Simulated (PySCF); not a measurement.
Gas-phase reaction: ZrCl₄ + ZrCl₂(OH)₂ + 2 HCl = 2 ZrCl₄.H₂O

Computed with PySCF and rigid-rotor harmonic-oscillator thermochemistry at 1 bar. † marks an energy on the PBE0/def2-TZVP geometry and frequencies. MP2 freezes the core. All species are closed-shell singlets. Zr: scalar-relativistic def2 core potential, no spin-orbit coupling. Adducts (ZrCl₄.H₂O) have no counterpoise correction, and HF, PBE, BLYP, B3LYP and PBE0 lack dispersion. ZrCl₂(OH)₂, ZrCl₄.H₂O: computed as isolated molecules; such fragments, hydroxides, amides, oligomers or adducts are transient or little studied in the gas. MP2 isn't extrapolated to the basis-set limit.

MP2/def2-SVP† gives ΔH°(298 K) = -172 kJ.

### Question
What do MP2/def2-TZVPP†, LDA/def2-TZVP†, PBE/def2-TZVP† give?

### Answer
MP2/def2-TZVPP†: -168 kJ; LDA/def2-TZVP†: -190 kJ; PBE/def2-TZVP†: -127 kJ. For scale, ΔH°(298 K) is -172 kJ at this level, -156 kJ at ωB97M-V/def2-TZVP†, and runs from -399 to -91 kJ over the 17 levels computed.
